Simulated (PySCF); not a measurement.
Gas-phase reaction: Ga₂O + 6 H ⇌ Ga₂H₆ + O

Method: PySCF energies plus ideal-gas RRHO corrections (1 bar). † marks an energy on the PBE0/def2-TZVP geometry and frequencies. MP2 and CCSD(T) freeze the core. Open shells (unrestricted): H (multiplicity 2), O (multiplicity 3, electronic degeneracy 9); the rest are closed-shell singlets. Spin-orbit splitting is ignored; it lowers the true energy and changes the entropy of O. Ga: all electrons, no relativistic terms. Ga₂H₆: computed as isolated molecules; such fragments, hydroxides, amides, oligomers or adducts are transient or little studied in the gas. MP2 isn't extrapolated to the basis-set limit; its ΔH°(298 K) is -685.9 kJ in def2-SVP and -720.6 kJ in def2-TZVPP. CCSD(T) isn't extrapolated to the basis-set limit; its ΔH°(298 K) is -780.6 kJ in def2-SVP and -827.8 kJ in def2-TZVPP. The harmonic model lacks anharmonicity and excited electronic states, which grow with temperature; levels with a mode under 35 cm⁻¹ are left out. Soft modes under 120 cm⁻¹ make the harmonic entropy rough for Ga₂O.

ΔH° and ΔS° at 298 K: CCSD(T)/def2-SVP† -781 kJ, -517 J/K; CCSD(T)/def2-TZVPP† -828 kJ, -517 J/K; HF/def2-TZVP† -689 kJ, -517 J/K; MP2/def2-SVP† -686 kJ, -517 J/K; MP2/def2-TZVPP† -721 kJ, -517 J/K.

Q: With the heat capacities included, give log10 K (1 bar) at 500, 600, 1200, 2000, 2500 K from CCSD(T)/def2-SVP†, CCSD(T)/def2-TZVPP†, HF/def2-TZVP†, MP2/def2-SVP†, MP2/def2-TZVPP†.

A: 
```json
[
 {"T (K)": "500", "CCSD(T)/def2-SVP†": "54.2", "CCSD(T)/def2-TZVPP†": "59.1", "HF/def2-TZVP†": "44.6", "MP2/def2-SVP†": "44.3", "MP2/def2-TZVPP†": "47.9"},
 {"T (K)": "600", "CCSD(T)/def2-SVP†": "40.3", "CCSD(T)/def2-TZVPP†": "44.4", "HF/def2-TZVP†": "32.3", "MP2/def2-SVP†": "32.1", "MP2/def2-TZVPP†": "35.1"},
 {"T (K)": "1200", "CCSD(T)/def2-SVP†": "5.4", "CCSD(T)/def2-TZVPP†": "7.4", "HF/def2-TZVP†": "1.4", "MP2/def2-SVP†": "1.3", "MP2/def2-TZVPP†": "2.8"},
 {"T (K)": "2000", "CCSD(T)/def2-SVP†": "-8.7", "CCSD(T)/def2-TZVPP†": "-7.5", "HF/def2-TZVP†": "-11.1", "MP2/def2-SVP†": "-11.2", "MP2/def2-TZVPP†": "-10.3"},
 {"T (K)": "2500", "CCSD(T)/def2-SVP†": "-12.9", "CCSD(T)/def2-TZVPP†": "-11.9", "HF/def2-TZVP†": "-14.8", "MP2/def2-SVP†": "-14.9", "MP2/def2-TZVPP†": "-14.1"}
]
```
